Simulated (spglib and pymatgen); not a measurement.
Simulated powder pattern, Co Kα, λ = 1.79026 Å (kinematic, ideal powder, no thermal factors, no anomalous dispersion; the 14 strongest lines at most, above 1 %, up to 2θ = 90°):

```csv
2θ (°),I/Imax (%)
24.66,100
35.13,85
35.16,78
43.39,39
43.44,13
50.56,32
57.01,31
57.05,29
63.04,12
63.05,24
79.63,14
79.66,10
84.91,13
84.96,11
```

Pick the candidate that matches the pattern.
A. AgNO3, Pbca (No. 61), a = 6.9021 Å, b = 7.2029 Å, c = 10.0138 Å, α = β = γ = 90.00°
B. TlNO3, P3₁ (No. 144), a = b = 10.2738 Å, c = 7.2560 Å, α = β = 90.00°, γ = 120.00°
C. Sr(NO3)2, Pa-3 (No. 205), a = b = c = 7.7554 Å, α = β = γ = 90.00°
D. Cu(NO3)2, Pmn2₁ (No. 31), a = 11.1167 Å, b = 5.0255 Å, c = 8.3167 Å, α = β = γ = 90.00°

B, TlNO3, P3₁ (No. 144), a = b = 10.2738 Å, c = 7.2560 Å, α = β = 90.00°, γ = 120.00°

Other candidates: AgNO3, DFT-relaxed, Materials Project mp-638686; Cu(NO3)2, DFT-relaxed, Materials Project mp-640926; Sr(NO3)2, DFT-relaxed, Materials Project mp-4157.

Structure: Materials Project mp-557704, relaxed with DFT. Worked out with spglib and pymatgen to 0.01 Å.
